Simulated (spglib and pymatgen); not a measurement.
```cif
data_Dy16N8Te12
_chemical_formula_sum 'Dy16 Te12 N8'
_space_group_name_H-M_alt 'P21/c'
_space_group_IT_number 14
_space_group_name_Hall '-P 2ybc'
_cell_length_a 7.24802
_cell_length_b 11.70572
_cell_length_c 13.03055
_cell_angle_alpha 90.000
_cell_angle_beta 122.203
_cell_angle_gamma 90.000
loop_
_atom_site_label
_atom_site_type_symbol
_atom_site_symmetry_multiplicity
_atom_site_Wyckoff_symbol
_atom_site_fract_x
_atom_site_fract_y
_atom_site_fract_z
_atom_site_occupancy
Dy1 Dy 4 e 0.22510 0.36150 0.35950 1
Dy2 Dy 4 e 0.06040 0.65900 0.38680 1
Dy3 Dy 4 e 0.13260 0.60510 0.16450 1
Dy4 Dy 4 e 0.70570 0.41610 0.18590 1
Te1 Te 4 e 0.35380 0.01740 0.10310 1
Te2 Te 4 e 0.22180 0.34740 0.10200 1
Te3 Te 4 e 0.55700 0.16370 0.42890 1
N1 N 4 e 0.01820 0.51210 0.26880 1
N2 N 4 e 0.08470 0.76090 0.24530 1
```

**Question.** Decompose the zone-centre vibrations into irreducible representations and say which are IR or Raman active.

**Answer.** Point group 2/m, 36 atoms in the primitive cell, 108 modes. Γ = 27Ag + 27Bg + 27Au + 27Bu. Acoustic: Au + 2Bu. IR active: 26Au + 25Bu. Raman active: 27Ag + 27Bg. Silent: none. (Labels as in phonopy's character tables, standard setting.)

The structure is the DFT-relaxed one (GGA, GGA+U or r2SCAN) of Materials Project entry mp-1201962. By spglib and pymatgen, symprec 0.01 Å.
